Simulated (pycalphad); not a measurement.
CALPHAD calculation (pycalphad, COST 507 light-alloy database (1999)), 1 atm. The data set is of 1999 and partly superseded. Amounts are mole fractions of atoms.

Question: Compare equilibrium and Scheil-Gulliver solidification of Mn-83.38Ti (wt.%).

Answer: Both start at the liquidus, 1475 °C. In full equilibrium the last liquid goes at 1331 °C (range 144 K), and at 1317 °C the alloy holds bcc. With no diffusion in the solid (Scheil-Gulliver, steps of 4 K) the liquid lasts to an invariant point at 1182 °C (range 293 K), where the last 0.09 of it freezes; the solid then holds bcc 0.97, BETA_TIMN 0.03.

```json
[
 {"last step ahead of the change, T (°C)": "1475", "liquid left there": "1.00", "liquid composition there (wt.%)": "83.4 Ti", "solids forming below it": "bcc"},
 {"last step ahead of the change, T (°C)": "1182", "liquid left there": "0.09", "liquid composition there (wt.%)": "58.7 Ti", "solids forming below it": "bcc + BETA_TIMN"}
]
```
Solids once formed stay as they are in this model, so peritectic reactions do not proceed; the changes are located to one step.
